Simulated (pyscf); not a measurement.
Thermochemistry of product channels of `[F][Sn][F]` [singlet] + `[NH3]` on the singlet surface, in kJ/mol, from ωB97M-D3(BJ)/def2-TZVP energies (ideal gas, 1 atm, RRHO with modes under 100 cm⁻¹ raised to 100, one conformer, R ln 2 for chiral ones without a mode under 150 cm⁻¹). Structures and frequencies: ωB97X-D3(BJ)/def2-SVP in PySCF.

```tsv
products	ΔE	ΔH(298 K)	ΔG(298 K)	ΔG(600 K)
`[NH]=[Sn]([F])[F]` + `[H][H]`	…	+326.4	+332.7	+336.6
`[NH2][SnH]([F])[F]`	…	+50.8	+91.2	+130.6
```

Q: What belongs in the gaps?

A: 
- `[NH]=[Sn]([F])[F]` + `[H][H]`, ΔE: +351.6
- `[NH2][SnH]([F])[F]`, ΔE: +57.2

These are energies of the channels, which say nothing of barriers. Elements past Kr carry the def2 core potentials, without spin-orbit coupling.
